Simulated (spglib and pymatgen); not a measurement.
Space group I4/mmm (No. 139); a = b = 3.937 Å, c = 13.106 Å, α = β = γ = 90.00°

```csv
atom,site,symmetry,x,y,z
K,2a,4/mmm,0.0000,0.0000,0.0000
P,4e,4mm,0.0000,0.0000,0.3473
Ir,4d,-4m2,0.0000,0.5000,0.2500
```

### Question
List all atoms of the conventional cell.

### Answer
10 atoms, in fractional coordinates:

| atom | x | y | z |
|---|---|---|---|
| K | 0.0000 | 0.0000 | 0.0000 |
| K | 0.5000 | 0.5000 | 0.5000 |
| P | 0.0000 | 0.0000 | 0.3473 |
| P | 0.0000 | 0.0000 | 0.6527 |
| P | 0.5000 | 0.5000 | 0.1527 |
| P | 0.5000 | 0.5000 | 0.8473 |
| Ir | 0.0000 | 0.5000 | 0.2500 |
| Ir | 0.0000 | 0.5000 | 0.7500 |
| Ir | 0.5000 | 0.0000 | 0.2500 |
| Ir | 0.5000 | 0.0000 | 0.7500 |

The structure is the DFT-relaxed one (GGA, GGA+U or r2SCAN) of Materials Project entry mp-1206920. Analysis: spglib and pymatgen, 0.01 Å.
